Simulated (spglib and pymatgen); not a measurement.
Space group P2₁/m (No. 11); a = 10.9572 Å, b = 4.1349 Å, c = 11.4875 Å, α = 90.00°, β = 104.85°, γ = 90.00°

```csv
atom,site,symmetry,x,y,z
Yb,2e,m,0.3268,0.2500,0.4145
Yb,2e,m,0.0502,0.2500,0.6498
Pr,2e,m,0.5277,0.7500,0.1801
Dy,2e,m,0.1693,0.7500,0.0337
S,2e,m,0.3713,0.2500,0.0336
S,2e,m,0.5980,0.2500,0.3811
S,2e,m,0.0992,0.2500,0.4311
S,2e,m,0.3028,0.7500,0.2604
S,2e,m,0.0518,0.2500,0.8975
S,2e,m,0.7247,0.2500,0.2694
```

Task: List all atoms of the conventional cell.

Result: 20 atoms, in fractional coordinates:

```csv
atom,x,y,z
Yb,0.3268,0.2500,0.4145
Yb,0.6732,0.7500,0.5855
Yb,0.0502,0.2500,0.6498
Yb,0.9498,0.7500,0.3502
Pr,0.4723,0.2500,0.8199
Pr,0.5277,0.7500,0.1801
Dy,0.1693,0.7500,0.0337
Dy,0.8307,0.2500,0.9663
S,0.3713,0.2500,0.0336
S,0.6287,0.7500,0.9664
S,0.4020,0.7500,0.6189
S,0.5980,0.2500,0.3811
S,0.0992,0.2500,0.4311
S,0.9008,0.7500,0.5689
S,0.3028,0.7500,0.2604
S,0.6972,0.2500,0.7396
S,0.0518,0.2500,0.8975
S,0.9482,0.7500,0.1025
S,0.2753,0.7500,0.7306
S,0.7247,0.2500,0.2694
```

The structure is the DFT-relaxed one (GGA, GGA+U or r2SCAN) of Materials Project entry mp-561096. Analysis: spglib and pymatgen, 0.01 Å.
